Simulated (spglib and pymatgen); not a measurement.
The cell below is in an arbitrary setting: basis, origin, orientation and order of atoms are not standard.

```xyz
4
Lattice="4.3619 -5.1188 -8.0182 -1.6953 3.7166 -3.2949 -2.4943 9.4704 -0.5734" Properties=species:S:1:pos:R:3 pbc="T T T"
La    -2.6193     9.3039    -3.6436
La     1.4998     3.6065    -8.0098
La    -0.6812     6.1659    -4.0007
Tb    -0.4384     6.7445    -7.6527
```

Question: Determine the space group and list the independent atoms.

Answer: Tetragonal, point group 4/mmm, Pearson symbol tI8; the primitive cell holds 4 atoms. Sites, in one of the equivalent choices of origin:

Space group I4/mmm (No. 139); a = b = 5.2482 Å, c = 10.4652 Å, α = β = γ = 90.00°

```
atom  site  symmetry       x       y       z
----  ----  --------  ------  ------  ------
La      4d      -4m2  0.0000  0.5000  0.2500
La      2b     4/mmm  0.0000  0.0000  0.5000
Tb      2a     4/mmm  0.0000  0.0000  0.0000
```

Coordinates from mp-1185152 of the Materials Project (computed, not measured). Analysis: spglib and pymatgen, 0.01 Å.
